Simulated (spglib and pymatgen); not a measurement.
Space group Pmc2₁ (No. 26); a = 4.0345 Å, b = 10.0021 Å, c = 23.8927 Å, α = 90.00°, β = 90.00°, γ = 90.00°

```json
[
 {"atom": "La", "site": "2a", "symmetry": "m..", "x": "0.0000", "y": "0.3472", "z": "0.0552"},
 {"atom": "La", "site": "2b", "symmetry": "m..", "x": "0.5000", "y": "0.1526", "z": "0.9436"},
 {"atom": "La", "site": "2a", "symmetry": "m..", "x": "0.0000", "y": "0.5126", "z": "0.1898"},
 {"atom": "La", "site": "2b", "symmetry": "m..", "x": "0.5000", "y": "0.0012", "z": "0.3045"},
 {"atom": "La", "site": "2a", "symmetry": "m..", "x": "0.0000", "y": "0.1115", "z": "0.5216"},
 {"atom": "La", "site": "2b", "symmetry": "m..", "x": "0.5000", "y": "0.3919", "z": "0.4807"},
 {"atom": "La", "site": "2a", "symmetry": "m..", "x": "0.0000", "y": "0.2986", "z": "0.3561"},
 {"atom": "La", "site": "2b", "symmetry": "m..", "x": "0.5000", "y": "0.1941", "z": "0.6562"},
 {"atom": "La", "site": "2a", "symmetry": "m..", "x": "0.0000", "y": "0.1343", "z": "0.1836"},
 {"atom": "La", "site": "2b", "symmetry": "m..", "x": "0.5000", "y": "0.6399", "z": "0.3089"},
 {"atom": "Ga", "site": "2b", "symmetry": "m..", "x": "0.5000", "y": "0.3170", "z": "0.2525"},
 {"atom": "Ga", "site": "2a", "symmetry": "m..", "x": "0.0000", "y": "0.6031", "z": "0.4144"},
 {"atom": "Ga", "site": "2b", "symmetry": "m..", "x": "0.5000", "y": "0.1030", "z": "0.0826"},
 {"atom": "Co", "site": "2a", "symmetry": "m..", "x": "0.0000", "y": "0.1816", "z": "0.8567"},
 {"atom": "Co", "site": "2b", "symmetry": "m..", "x": "0.5000", "y": "0.3113", "z": "0.1426"},
 {"atom": "Co", "site": "2a", "symmetry": "m..", "x": "0.0000", "y": "0.6427", "z": "0.0772"},
 {"atom": "Co", "site": "2b", "symmetry": "m..", "x": "0.5000", "y": "0.1437", "z": "0.4230"},
 {"atom": "Co", "site": "2a", "symmetry": "m..", "x": "0.0000", "y": "0.0407", "z": "0.3988"},
 {"atom": "Co", "site": "2b", "symmetry": "m..", "x": "0.5000", "y": "0.5477", "z": "0.1019"},
 {"atom": "Co", "site": "2a", "symmetry": "m..", "x": "0.0000", "y": "0.1962", "z": "0.7500"}
]
```

Problem. Describe the stacking of atomic layers parallel to (100) and the surface mesh of an ideal cut.

Solution. Surface mesh 10.002 Å × 23.893 Å, angle 90.0°, area 238.98 Å². The stacking repeats (up to a lateral shift) every 4.034 Å. Layers (atoms within 0.1 Å grouped), per mesh:

```tsv
layer	height (Å)	atoms	gap to next (Å)
1	0.00	Co8 Ga2 La10	2.02
2	2.02	Co6 Ga4 La10	2.02
```

The structure is the DFT-relaxed one (GGA, GGA+U or r2SCAN) of Materials Project entry mp-1226984. Analysis: spglib and pymatgen, 0.01 Å.
